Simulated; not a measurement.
Input:

```cif
data_S2Si
_chemical_formula_sum 'Si1 S2'
_space_group_name_H-M_alt 'P 1'
_space_group_IT_number 1
_cell_length_a 3.26826
_cell_length_b 3.26826
_cell_length_c 5.75112
_cell_angle_alpha 90.000
_cell_angle_beta 90.000
_cell_angle_gamma 120.000
loop_
_space_group_symop_operation_xyz
  'x, y, z'
loop_
_atom_site_label
_atom_site_type_symbol
_atom_site_fract_x
_atom_site_fract_y
_atom_site_fract_z
_atom_site_occupancy
Si1 Si 0.00000 0.00000 0.00000 1
S1 S 0.33333 0.66667 0.23003 1
S2 S 0.66667 0.33333 0.76997 1
```

Problem. Find the space group, the conventional cell and the occupied Wyckoff positions.

Solution. Trigonal, point group -3m, Pearson symbol hP3, CdI2 type structure; the primitive cell holds 3 atoms. Sites, in one of the equivalent choices of origin:

Space group P-3m1 (No. 164); a = b = 3.268 Å, c = 5.751 Å, α = β = 90.00°, γ = 120.00°

```
atom  site  symmetry       x       y       z
----  ----  --------  ------  ------  ------
Si      1a      -3m.  0.0000  0.0000  0.0000
S       2d       3m.  0.3333  0.6667  0.2300
```

Cell and atoms are relaxed ones (PBE+D3(BJ), not spin-polarised). The cell is a decorated prototype, which may or may not be a known phase. Worked out with spglib and pymatgen to 0.01 Å.
